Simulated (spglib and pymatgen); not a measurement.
**KVHSe2O7: one structure**

```yaml
crystal:
  lattice:
    - [4.15925, 0.00000, 0.00000]
    - [0.00000, 10.62279, 0.00000]
    - [-0.94756, 0.00000, 7.90246]
  atoms:
    - { symbol: K, position: [0.89990, 0.25000, 0.44710] }
    - { symbol: K, position: [0.10010, 0.75000, 0.55290] }
    - { symbol: V, position: [0.94950, 0.75000, 0.05740] }
    - { symbol: V, position: [0.05050, 0.25000, 0.94260] }
    - { symbol: H, position: [0.50000, 0.00000, 0.50000] }
    - { symbol: H, position: [0.50000, 0.50000, 0.50000] }
    - { symbol: Se, position: [0.70950, 0.98870, 0.81050] }
    - { symbol: Se, position: [0.29050, 0.01130, 0.18950] }
    - { symbol: Se, position: [0.29050, 0.48870, 0.18950] }
    - { symbol: Se, position: [0.70950, 0.51130, 0.81050] }
    - { symbol: O, position: [0.54740, 0.75000, 0.04790] }
    - { symbol: O, position: [0.45260, 0.25000, 0.95210] }
    - { symbol: O, position: [0.01590, 0.88290, 0.88050] }
    - { symbol: O, position: [0.98410, 0.11710, 0.11950] }
    - { symbol: O, position: [0.98410, 0.38290, 0.11950] }
    - { symbol: O, position: [0.01590, 0.61710, 0.88050] }
    - { symbol: O, position: [0.92710, 0.12080, 0.76050] }
    - { symbol: O, position: [0.07290, 0.87920, 0.23950] }
    - { symbol: O, position: [0.07290, 0.62080, 0.23950] }
    - { symbol: O, position: [0.92710, 0.37920, 0.76050] }
    - { symbol: O, position: [0.61520, 0.92650, 0.60790] }
    - { symbol: O, position: [0.38480, 0.07350, 0.39210] }
    - { symbol: O, position: [0.38480, 0.42650, 0.39210] }
    - { symbol: O, position: [0.61520, 0.57350, 0.60790] }
```

### Question
Compute the reciprocal basis b1, b2, b3 (a_i·b_j = 2π δ_ij).

### Answer
rows in 1/Å:
```
1.5107  0.0000  0.1811
0.0000  0.5915  0.0000
0.0000  0.0000  0.7951
```

Zone volume 0.7104 Å⁻³.

### Question
How many irreducible k-points remain of a Γ-centred 12×4×6 mesh, with time reversal?

### Answer
114 of 288.

Structure: Materials Project mp-644015, relaxed with DFT. (spglib and pymatgen; tolerance 0.01 Å.)
